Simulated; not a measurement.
# Direct or indirect: C (Fd-3m)

```yaml
crystal:
  lattice:
    - [0.00000, 1.78337, 1.78337]
    - [1.78337, 0.00000, 1.78337]
    - [1.78337, 1.78337, 0.00000]
  atoms:
    - { symbol: C, position: [0.75000, 0.75000, 0.75000] }
    - { symbol: C, position: [0.50000, 0.50000, 0.50000] }
```

Method: PBE, independent particles, without spin-orbit coupling, line width 0.1 eV (Gaussian). The band structure gives a fundamental gap of 4.14 eV. The spectrum of vertical transitions near the edge:

| E (eV) | Im ε, E ∥ xyz |
| --- | --- |
| 3.66 | 0.00 |
| 3.78 | 0.00 |
| 3.90 | 0.00 |
| 4.02 | 0.00 |
| 4.14 | 0.00 |
| 4.26 | 0.00 |
| 4.38 | 0.00 |
| 4.50 | 0.00 |
| 4.62 | 0.00 |
| 4.74 | 0.00 |
| 4.86 | 0.00 |
| 4.98 | 0.00 |
| 5.10 | 0.00 |
| 5.22 | 0.00 |
| 5.34 | 0.00 |
| 5.46 | 0.02 |
| 5.58 | 0.29 |
| 5.70 | 0.96 |
| 5.82 | 1.45 |
| 5.94 | 1.76 |
| 6.06 | 2.01 |
| 6.18 | 2.21 |
| 6.30 | 2.38 |
| 6.42 | 2.52 |
| 6.54 | 2.67 |
| 6.66 | 2.79 |
| 6.78 | 2.91 |

Q: Is the gap direct or indirect, and about where do vertical transitions set in?

A: Indirect, by the band path, whose least direct gap is 5.59 eV. The curves fit this: they stay near zero above 4.14 eV and rise only from about 5.6 eV, though a forbidden direct transition would look alike. Lines are broadened by 0.1 eV, which spreads the edge, and phonons, which would give weak absorption from the fundamental gap up, are left out.

Wall times of the underlying runs (PBE, C, 2 atoms, k-mesh 11×11×11, cutoff 420 eV), all on 4 threads of Arm Neoverse V2, shared host:

| run | dense mesh | wall time |
| --- | --- | --- |
| SCF and bands | – | 0.31 s |
| SCF and optical response | 14×14×14 | 2 s |

[Logs are printed without paths, hosts, clocks, repeated set-up lines and the standing remarks that a program may print on its own settings, such as how far it seeks lower states.]
